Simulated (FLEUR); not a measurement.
**Converging the basis cutoff: NaF (I4mm, 2 atoms in the cell)**

```xyz
2
Lattice="0.0000 2.3219 2.3219 2.3219 0.0000 2.3219 2.3219 2.3219 0.0000" Properties=species:S:1:pos:R:3 pbc="T T T"
Na     0.0000     0.0000     0.0500
F      2.3219     2.3219     2.3219
```

Level of theory: PBE, all-electron FLAPW (FLEUR), scalar-relativistic valence in FLEUR.

Base settings: Kmax = 4.4 1/bohr; GmaxXC = 17.6 1/bohr; xcFunctional = pbe; jspins = 1; l_soc = F; mode = hist; fermiSmearingEnergy = 0.00036749 Htr; mesh (inpgen div1-3) = 3 3 3; inpgen gamma flag = false; Gmax = 17.6 1/bohr.

Moved along: Gmax, GmaxXC.

The second cell is the first with its lattice scaled by 0.98.

The mesh stays at the base's, so the ladder's end is converged at best in this setting alone.

Only quantities that move along the ladder and can be compared are tabulated; the gap is left out on so coarse a mesh.

Core times come from one kind of shared machine, to one figure; runs under 30 s give none.

The starting cell has typed, rounded lattice constants, without a prior relaxation at this level. Its lattice was rescaled by up to half a per cent. One atom was moved a little off its site on purpose. Values depend on the basis (sphere radii, cutoffs, local orbitals), which need not be converged.

| Kmax | free energy less the last step's (meV/atom) | energy of the compressed cell less the first (meV/atom) | largest difference of a force vector from the last step's (eV/Å) | core time / last (rough) |
|---|---|---|---|---|
| 2.6 1/bohr | 2358.04 | 175.88 | 0.120 | – |
| 2.78 1/bohr | 1438.68 | 179.54 | 0.027 | – |
| 2.95 1/bohr | 824.34 | 21.41 | 0.019 | – |
| 3.11 1/bohr | 519.74 | 28.87 | 0.012 | – |
| 3.26 1/bohr | 291.90 | 2.69 | 0.006 | – |
| 3.41 1/bohr | 167.00 | 29.99 | 0.004 | – |
| 3.68 1/bohr | 77.58 | 5.61 | 0.004 | – |
| 3.94 1/bohr | 32.58 | 15.45 | 0.003 | – |
| 4.17 1/bohr | 15.15 | 18.91 | 0.002 | – |
| 4.4 1/bohr | 7.71 | 17.28 | 0.003 | – |
| 4.61 1/bohr | 3.84 | 17.57 | 0.003 | 0.2 |
| 4.82 1/bohr | 2.28 | 17.69 | 0.002 | – |
| 5.11 1/bohr | 1.13 | 17.56 | 0.001 | 0.3 |
| 5.39 1/bohr | 0.58 | 17.61 | 0.001 | 0.3 |
| 5.82 1/bohr | 0.31 | 17.54 | 0.002 | 0.4 |
| 6.22 1/bohr | 0.19 | 17.51 | 0.002 | 0.5 |
| 6.82 1/bohr | 0.00 | 17.38 | 0.000 | 1 |

Coarsest Kmax that holds the free energy within 5 meV/atom of the last step, with all finer ones: 4.61 1/bohr, at about 0.2 of the last step's time; the step before is off by 7.7 meV/atom.

Coarsest Kmax that holds the forces within 0.005 eV/Å of the last step, with all finer ones: 3.41 1/bohr; the step before is off by 0.006 eV/Å.

Coarsest Kmax that holds the energy of the compressed cell less the first within 1 meV/atom of the last step, with all finer ones: 4.4 1/bohr; the step before is off by 1.5 meV/atom.

The energy difference between the two cells stays within 1 meV/atom of the last step's from 4.4 1/bohr on, the total only from 5.39 1/bohr on: much of the error is common to both cells and cancels.
